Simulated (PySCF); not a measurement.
Gas-phase reaction: CdCl2 + Br2 ⇌ CdBr2 + 2 Cl

Energies from PySCF, thermal terms from the rigid-rotor harmonic-oscillator model, ideal gas at 1 bar. † marks an energy on the PBE0/def2-TZVP geometry and frequencies; other levels use their own. Open shells (unrestricted): Cl (multiplicity 2, electronic degeneracy 6); the rest are closed-shell singlets. Spin-orbit splitting is ignored; it lowers the true energy and changes the entropy of Cl. Cd: scalar-relativistic def2 core potential, no spin-orbit coupling. Br: all electrons, no relativistic terms. The harmonic model lacks anharmonicity and excited electronic states, which grow with temperature; levels with a mode under 35 cm⁻¹ are left out. Soft modes under 120 cm⁻¹ make the harmonic entropy rough for CdCl2, CdBr2.

ΔH° and ΔS° at 298 K: BLYP/def2-TZVP† 275 kJ, 115 J/K; PBE0/def2-QZVP† 283 kJ, 115 J/K; PBE0/def2-SVP† 267 kJ, 115 J/K; PBE0/def2-TZVP 277 kJ, 115 J/K; ωB97M-V/def2-TZVP† 282 kJ, 115 J/K.

Problem. With the heat capacities included, give log10 K (1 bar) at 500, 600, 1000, 1600, 2500 K from BLYP/def2-TZVP†, PBE0/def2-QZVP†, PBE0/def2-SVP†, PBE0/def2-TZVP, ωB97M-V/def2-TZVP†.

Solution. 
```csv
T (K),BLYP/def2-TZVP†,PBE0/def2-QZVP†,PBE0/def2-SVP†,PBE0/def2-TZVP,ωB97M-V/def2-TZVP†
500,-22.6,-23.5,-21.8,-22.9,-23.4
600,-17.8,-18.5,-17.1,-18.0,-18.4
1000,-8.2,-8.6,-7.8,-8.3,-8.5
1600,-2.7,-3.0,-2.4,-2.8,-2.9
2500,0.6,0.5,0.8,0.6,0.5
```
